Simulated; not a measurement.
Breaking a bond: AsH, triplet.

- ROCCSD(T) = CCSD(T) on ROHF/cc-pVTZ, cores with 3d frozen
- MRCISD+Q = FIC MRCISD+Q on CASSCF(6,5)/cc-pVTZ, cores with 3d frozen
- ROCCSDT = unnamed code with CCSDT on ROHF/cc-pVTZ, cores with 3d frozen
- ROCCSDT(Q) = unnamed code with CCSDT(Q)/B on ROHF/cc-pVTZ, cores with 3d frozen

Energies are in mEh, each relative to the lowest point of its own curve near equilibrium.

```json
[
 {"R / Å": "1.15", "ROCCSD(T)": "90.2", "MRCISD+Q": "90.0", "ROCCSDT": "90.3", "ROCCSDT(Q)": "90.3"},
 {"R / Å": "1.23", "ROCCSD(T)": "48.7", "MRCISD+Q": "48.6", "ROCCSDT": "48.8", "ROCCSDT(Q)": "48.8"},
 {"R / Å": "1.30", "ROCCSD(T)": "25.5", "MRCISD+Q": "25.5", "ROCCSDT": "25.6", "ROCCSDT(Q)": "25.6"},
 {"R / Å": "1.38", "ROCCSD(T)": "9.7", "MRCISD+Q": "9.6", "ROCCSDT": "9.7", "ROCCSDT(Q)": "9.7"},
 {"R / Å": "1.45", "ROCCSD(T)": "2.6", "MRCISD+Q": "2.6", "ROCCSDT": "2.6", "ROCCSDT(Q)": "2.6"},
 {"R / Å": "1.48", "ROCCSD(T)": "1.0", "MRCISD+Q": "1.0", "ROCCSDT": "1.1", "ROCCSDT(Q)": "1.1"},
 {"R / Å": "1.53", "ROCCSD(T)": "0.0", "MRCISD+Q": "0.0", "ROCCSDT": "0.0", "ROCCSDT(Q)": "0.0"},
 {"R / Å": "1.60", "ROCCSD(T)": "1.2", "MRCISD+Q": "1.2", "ROCCSDT": "1.1", "ROCCSDT(Q)": "1.1"},
 {"R / Å": "1.61", "ROCCSD(T)": "1.5", "MRCISD+Q": "1.5", "ROCCSDT": "1.5", "ROCCSDT(Q)": "1.5"},
 {"R / Å": "1.67", "ROCCSD(T)": "4.6", "MRCISD+Q": "4.6", "ROCCSDT": "4.5", "ROCCSDT(Q)": "4.5"},
 {"R / Å": "1.76", "ROCCSD(T)": "11.2", "MRCISD+Q": "11.1", "ROCCSDT": "11.1", "ROCCSDT(Q)": "11.0"},
 {"R / Å": "1.91", "ROCCSD(T)": "25.2", "MRCISD+Q": "25.0", "ROCCSDT": "24.9", "ROCCSDT(Q)": "24.9"},
 {"R / Å": "2.06", "ROCCSD(T)": "40.3", "MRCISD+Q": "40.0", "ROCCSDT": "39.9", "ROCCSDT(Q)": "39.8"}
]
```

At the longest distance, 2.06 Å, ROCCSD(T) lies highest above its minimum (40.3 mEh) and ROCCSDT(Q) lowest (39.8 mEh).

The scan ran from 1.15 to 6.14 Å; beyond the distances shown one of the unrestricted levels run for this scan, shown here or not, changes its spin distribution in one step.
